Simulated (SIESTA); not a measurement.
**SIESTA run on Ba3In2As4 (P1, 18 atoms in the cell): self-consistent single point**

Level of theory: LDA PW92, numerical atomic orbitals DZP, PseudoDojo LDA standard norm-conserving potentials (rewritten from UPF to PSML) (SIESTA 5.4.2).

The input file:

```
# files in the folder: Ba.psml In.psml As.psml (PseudoDojo LDA standard)
SystemName  Ba3(InAs2)2
SystemLabel Ba3(InAs2)2

NumberOfAtoms                18
NumberOfSpecies              3
%block ChemicalSpeciesLabel
  1 56 Ba
  2 49 In
  3 33 As
%endblock ChemicalSpeciesLabel
LatticeConstant              1.0 Bohr
%block LatticeVectors
    13.526659600  -10.516987288    0.000000000
    13.526659600   10.516987288    0.000000000
    -0.058492693    0.000000000   13.623477828
%endblock LatticeVectors
AtomicCoordinatesFormat      Fractional
%block AtomicCoordinatesAndAtomicSpecies
     0.599240000    0.402715000    0.251854000  1
     0.402182000    0.597629000    0.745796000  1
     0.004227000    0.755264000    0.037672000  1
     0.252068000    0.994053000    0.471885000  1
     0.996101000    0.239304000    0.956944000  1
     0.747087000    0.007134000    0.544304000  1
     0.179530000    0.414029000    0.417396000  2
     0.574582000    0.830081000    0.086479000  2
     0.823937000    0.579504000    0.588471000  2
     0.415450000    0.184518000    0.912412000  2
     0.250952000    0.431409000    0.070049000  3
     0.568473000    0.743841000    0.422827000  3
     0.747026000    0.568339000    0.932214000  3
     0.436181000    0.256526000    0.569240000  3
     0.941094000    0.291773000    0.468264000  3
     0.714648000    0.056263000    0.023278000  3
     0.060976000    0.708824000    0.523954000  3
     0.286245000    0.938792000    0.976962000  3
%endblock AtomicCoordinatesAndAtomicSpecies

XC.functional                LDA
XC.authors                   PW92
PAO.BasisSize                DZP
PAO.EnergyShift              0.01 Ry
MeshCutoff                   400 Ry
%block kgrid.MonkhorstPack
    2   0   0  0.0
    0   2   0  0.0
    0   0   3  0.0
%endblock kgrid.MonkhorstPack
OccupationFunction           FD
ElectronicTemperature        580.23 K

MaxSCFIterations             150
SCF.Mixer.Method             Broyden
SCF.Mixer.Weight             0.1
SCF.Mixer.History            8
SCF.DM.Tolerance             1.0E-05
Diag.ParallelOverK           true
WriteForces                  true
```

Log, with long lists cut:

```
reinit: Reading from file input.fdf

reinit: System Name: Ba3(InAs2)2
reinit: System Label: Ba3(InAs2)2

coor:   Atomic-coordinates input format  =     Fractional

siesta: Atomic coordinates (Bohr) and species
siesta:     13.53837  -2.06685   3.43113  1        1
siesta:     13.48048   2.05551  10.16034  1        2
siesta:     10.27117   7.89865   0.51322  1        3
siesta:     16.82825   7.80345   6.42871  1        4
siesta:     16.65493  -7.95922  13.03691  1        5
siesta:     10.17025  -7.78208   7.41531  1        6
siesta:      8.00446   2.46622   5.68639  2        7
siesta:     18.99534   2.68708   1.17814  2        8
siesta:     18.94945  -2.57070   8.01702  2        9
siesta:      8.06219  -2.42871  12.43022  2       10
siesta:      9.22597   1.89786   0.95431  3       11
siesta:     17.72649   1.84434   5.76037  3       12
siesta:     17.73797  -1.87925  12.70000  3       13
siesta:      9.33672  -1.88943   7.75503  3       14
siesta:     16.64918  -6.82890   6.37938  3       15
siesta:     10.42649  -6.92423   0.31713  3       16
siesta:     10.38218   6.81341   7.13808  3       17
siesta:     16.51351   6.86283  13.30962  3       18

siesta: System type = bulk

initatomlists: Number of atoms, orbitals, and projectors:     18   270   324

siesta: ******************** Simulation parameters ****************************
redata: Spin configuration                          = none
redata: Time-Reversal Symmetry                      = T
redata: Number of Atomic Species                    =        3
redata: Mesh Cutoff                                 =   400.0000 Ry
redata: Net charge of the system                    =     0.0000 |e|
redata: Min. number of SCF Iter                     =        0
redata: Max. number of SCF Iter                     =      150
redata: SCF convergence failure will abort job
redata: SCF mix quantity                            = Hamiltonian
   [... lines left out ...]
diag: Parallel distribution                         =     1 x     1
diag: Used triangular part                          = Lower
diag: Absolute tolerance                            =  0.100E-15
diag: Orthogonalization factor                      =  0.100E-05
diag: Memory factor                                 =  1.0000

superc: Internal auxiliary supercell:     5 x     5 x     5  =     125
superc: Number of atoms, orbitals, and projectors:   2250  33750  40500

                        Single-point calculation

superc: Internal auxiliary supercell:     5 x     5 x     5  =     125
superc: Number of atoms, orbitals, and projectors:   2250  33750  40500

outcell: Unit cell vectors (Ang):
        7.158000   -5.565350    0.000000
        7.158000    5.565350    0.000000
       -0.030953    0.000000    7.209234

outcell: Cell vector modules (Ang)   :    9.066978    9.066978    7.209300
outcell: Cell angles (23,13,12) (deg):     90.1942     90.1942     75.7302
outcell: Cell volume (Ang**3)        :    574.3853
new_DM -- step:     1
Initializing Density Matrix...

Attempting to read DM from file... Failed...
DM filled with atomic data:

InitMesh: MESH = 108 x 108 x 90 = 1049760
InitMesh: Mesh cutoff (required, used) =   400.000   417.493 Ry

stepf: Fermi-Dirac step function
        iscf     Eharris(eV)        E_KS(eV)     FreeEng(eV)     dDmax    Ef(eV) dHmax(eV)
   scf:    1   -34827.055187   -34850.285593   -34850.285596  1.554846 -4.345386  5.415053
   scf:    2   -34854.000212   -34852.220657   -34852.220667  0.025829 -4.286670  4.089406
   scf:    3   -34856.367269   -34854.906614   -34854.906858  0.078140 -4.113929  1.154956
   scf:    4   -34855.251277   -34855.104199   -34855.104649  0.029994 -4.102683  0.575125
   scf:    5   -34855.167338   -34855.137584   -34855.138159  0.011603 -4.098218  0.458040
   scf:    6   -34855.181088   -34855.162794   -34855.163494  0.019857 -4.110832  0.187741
   scf:    7   -34855.164360   -34855.163955   -34855.164656  0.004298 -4.115001  0.034247
   scf:    8   -34855.164161   -34855.164110   -34855.164810  0.000715 -4.114343  0.021596
   scf:    9   -34855.164248   -34855.164195   -34855.164899  0.000576 -4.112699  0.010180
   scf:   10   -34855.164224   -34855.164211   -34855.164919  0.000392 -4.111634  0.004155
   scf:   11   -34855.164215   -34855.164213   -34855.164923  0.000170 -4.111169  0.002095
   scf:   12   -34855.164214   -34855.164214   -34855.164924  0.000050 -4.111077  0.001079
   scf:   13   -34855.164214   -34855.164214   -34855.164924  0.000031 -4.111029  0.000503
   scf:   14   -34855.164214   -34855.164214   -34855.164924  0.000013 -4.111015  0.000379
   scf:   15   -34855.164214   -34855.164214   -34855.164924  0.000007 -4.111012  0.000306
SCF Convergence by DM+H criterion
max |DM_out - DM_in|         :     0.0000070641
max |H_out - H_in|      (eV) :     0.0003056489
SCF cycle converged after 15 iterations

Using DM_out to compute the final energy and forces

siesta: E_KS(eV) =           -34855.1642

siesta: E_KS - E_eggbox =    -34855.1642

siesta: Atomic forces (eV/Ang):
     1   -0.020751   -0.031847   -0.322689
     2    0.119039    0.007099    0.241570
     3   -0.223210   -0.199867    0.120882
   [... 15 lines left out ...]
   Tot    0.001945    0.000193   -0.001205
   Max    0.659806
   Res    0.248366    sqrt( Sum f_i^2 / 3N )
   Max    0.659806    constrained

Stress tensor Voigt[x,y,z,yz,xz,xy] (kbar):        0.36      -11.97       -2.85       -0.56        0.45       -1.11
(Free)E + p*V (eV/cell)   -34853.4369
Target enthalpy (eV/cell)   -34855.1649

siesta: Program's energy decomposition (eV):
siesta: Ebs     =     -5434.684985
siesta: Eions   =     40562.450137
siesta: Ena     =      3694.898478
siesta: Ekin    =     22204.894364
siesta: Enl     =    -12043.510938
siesta: Eso     =         0.000000
siesta: Edftu   =         0.000000
siesta: DEna    =       161.831101
siesta: DUscf   =         5.411391
siesta: DUext   =         0.000000
siesta: Ex      =     -7641.796409
siesta: Ec      =      -674.442063
siesta: Exc     =     -8316.238472
siesta: Eharris =    -34855.164214
siesta: Etot    =    -34855.164214
siesta: FreeEng =    -34855.164924

siesta: Atomic forces (eV/Ang):
siesta:      1   -0.020751   -0.031847   -0.322689
siesta:      2    0.119039    0.007099    0.241570
siesta:      3   -0.223210   -0.199867    0.120882
siesta:      4   -0.137171    0.174015   -0.196710
siesta:      5    0.251704    0.399463    0.087040
siesta:      6   -0.002004   -0.476976   -0.093602
siesta:      7   -0.069358    0.248272   -0.030292
siesta:      8    0.207918   -0.369714   -0.482263
siesta:      9    0.255157    0.078889   -0.189861
siesta:     10   -0.265891   -0.405944    0.352980
siesta:     11    0.248217   -0.117537   -0.204967
siesta:     12   -0.106604   -0.191948    0.659806
siesta:     13   -0.169510    0.279747    0.215839
siesta:     14   -0.057194    0.243075   -0.200734
siesta:     15   -0.455462   -0.368840    0.025007
siesta:     16    0.177128    0.272683    0.115764
siesta:     17    0.254990    0.245304    0.108760
siesta:     18   -0.005056    0.214318   -0.207734
siesta: ----------------------------------------
siesta:    Tot    0.001945    0.000193   -0.001205

siesta: Stress tensor (static) (eV/Ang**3):
siesta:     0.000227   -0.000690    0.000279
siesta:    -0.000690   -0.007472   -0.000347
siesta:     0.000279   -0.000347   -0.001781

siesta: Cell volume =        574.385270 Ang**3

siesta: Pressure (static):
siesta:                Solid            Molecule  Units
siesta:           0.00003277          0.00000145  Ry/Bohr**3
siesta:           0.00300849          0.00013346  eV/Ang**3
siesta:           4.82013862          0.21381856  kBar
```

The run converged in 15 iterations.

The starting cell comes from a database of published, mostly measured structures (it also holds non-ambient and calculated ones), without a prior relaxation at this level. Its atoms were displaced at random from the sites of space group no. 15. Values carry the incompleteness of an atom-centred basis.

Cost on one core of a shared machine: roughly 2 min.
